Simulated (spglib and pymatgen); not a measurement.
PbCl$_{2}$: one structure

The cell below is in an arbitrary setting: basis, origin, orientation and order of atoms are not standard.

```cif
data_Cl16Pb8
_chemical_formula_sum 'Cl16 Pb8'
_space_group_name_H-M_alt 'P 1'
_space_group_IT_number 1
_cell_length_a 19.04129
_cell_length_b 16.19167
_cell_length_c 18.56230
_cell_angle_alpha 144.167
_cell_angle_beta 12.879
_cell_angle_gamma 148.076
loop_
_space_group_symop_operation_xyz
  'x, y, z'
loop_
_atom_site_label
_atom_site_type_symbol
_atom_site_fract_x
_atom_site_fract_y
_atom_site_fract_z
_atom_site_occupancy
Cl1 Cl 0.94688 0.21941 0.22842 1
Cl2 Cl 0.67601 0.94149 0.14055 1
Cl3 Cl 0.11451 0.88047 0.80747 1
Cl4 Cl 0.59212 0.85508 0.46935 1
Cl5 Cl 0.70392 0.46688 0.97315 1
Cl6 Cl 0.74569 0.52516 0.57122 1
Cl7 Cl 0.33002 0.10255 0.23322 1
Cl8 Cl 0.17553 0.44149 0.64103 1
Cl9 Cl 0.04483 0.29680 0.37680 1
Cl10 Cl 0.19840 0.96688 0.47867 1
Cl11 Cl 0.51733 0.79680 0.90430 1
Cl12 Cl 0.27319 0.02516 0.04372 1
Cl13 Cl 0.08660 0.35508 0.97487 1
Cl14 Cl 0.61499 0.38047 0.30699 1
Cl15 Cl 0.46050 0.71941 0.71480 1
Cl16 Cl 0.84364 0.60255 0.71960 1
Pb1 Pb 0.98742 0.22141 0.53669 1
Pb2 Pb 0.90027 0.16231 0.81507 1
Pb3 Pb 0.89025 0.65965 0.13295 1
Pb4 Pb 0.42396 0.72141 0.10015 1
Pb5 Pb 0.36656 0.10055 0.84787 1
Pb6 Pb 0.39761 0.15965 0.62559 1
Pb7 Pb 0.80310 0.60055 0.41133 1
Pb8 Pb 0.39291 0.66231 0.32243 1
```

Question: What is the symmetry of this crystal? Give space group, standard cell and sites.

Answer: Monoclinic, point group 2/m, Pearson symbol mP24; the primitive cell holds 24 atoms. Sites, in one of the equivalent choices of origin:

Space group P2₁/c (No. 14); a = 10.069 Å, b = 4.244 Å, c = 15.626 Å, α = γ = 90.00°, β = 90.18°

```csv
atom,site,symmetry,x,y,z
Pb,4e,1,0.3452,0.2183,0.1556
Pb,4e,1,0.1539,0.2537,0.4053
Cl,4e,1,0.6940,0.2432,0.0024
Cl,4e,1,0.1922,0.7472,0.2481
Cl,4e,1,0.0527,0.2502,0.0832
Cl,4e,1,0.4476,0.2363,0.3335
```

Coordinates from mp-619071 of the Materials Project (computed, not measured). Worked out with spglib and pymatgen to 0.01 Å.
